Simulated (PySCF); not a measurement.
C₂H₃ClO₂Si, SMILES Cl[SiH]1OC=CO1. Heavy atoms are numbered as in [Cl:1][SiH:2]1[O:3][CH:4]=[CH:5][O:6]1. Hydrogens are named by the atom that carries them.

The structure is a stationary point at B3LYP-D3(BJ)/def2-SVP. This is a generated structure with no PubChem entry under its InChIKey; it may be hypothetical.

These are PBE0/def2-TZVP run with PySCF values and carry that method's errors.

ESP charges are fitted to the potential on shells at 1.4 to 2.0 van der Waals radii. Atomic charges (e), one atom of each kind:

```csv
atom,ESP fit,Mulliken,Löwdin
Cl1,-0.09,-0.21,0.25
Si2 (SiH),0.36,0.66,-0.14
O3,-0.20,-0.34,[?]
C4 (CH),-0.13,-0.03,[?]
H on Si2,0.04,0.00,[?]
H on C4,0.19,0.14,0.14
```

**Question.** Complete the blanks. (Estimate from the structure and the level; the computed values follow.)

**Answer.** 
- O3, Löwdin: 0.11
- C4 (CH), Löwdin: -0.29
- H on Si2, Löwdin: -0.03

Computed Mayer and Wiberg (Löwdin basis) orders of the bonds:
| bond | Mayer | Wiberg |
|---|---|---|
| Cl1–Si2 | 1.19 | 1.86 |
| Si2–O3 | 1.12 | 1.41 |
| O3–C4 | 1.02 | 1.53 |
| C4–C5 | 1.84 | 2.04 |
| Si2–O6 | 1.12 | 1.41 |
| C5–O6 | 1.02 | 1.53 |
